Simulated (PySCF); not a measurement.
Gas-phase reaction: 2 SiCl3 + c-Si3H6 ⇌ 4 SiHCl + SiH2Cl2

Energies from PySCF (xtb for GFN2), thermal terms from the rigid-rotor harmonic-oscillator model, ideal gas at 1 bar. † marks an energy on the PBE0/def2-TZVP geometry and frequencies; other levels use their own. CCSD(T) freezes the core. Open shells (unrestricted): SiCl3 (multiplicity 2); the rest are closed-shell singlets. GFN2 has no spin-polarisation term. c-Si3H6, SiHCl: computed as isolated molecules; such fragments, hydroxides, amides, oligomers or adducts are transient or little studied in the gas. CCSD(T) isn't extrapolated to the basis-set limit.

GFN2-xTB gives ΔH°(298 K) = -32 kJ.

**Question.** What do PBE0/def2-SVP†, CCSD(T)/def2-TZVPP†, BLYP/def2-TZVP† give?

**Answer.** PBE0/def2-SVP†: 378 kJ; CCSD(T)/def2-TZVPP†: 290 kJ; BLYP/def2-TZVP†: 235 kJ. For scale, ΔH°(298 K) is -32 kJ at this level, 268 kJ at ωB97M-V/def2-TZVP†, and runs from -32 to 424 kJ over the 20 levels computed († marks an energy on the PBE0/def2-TZVP geometry).
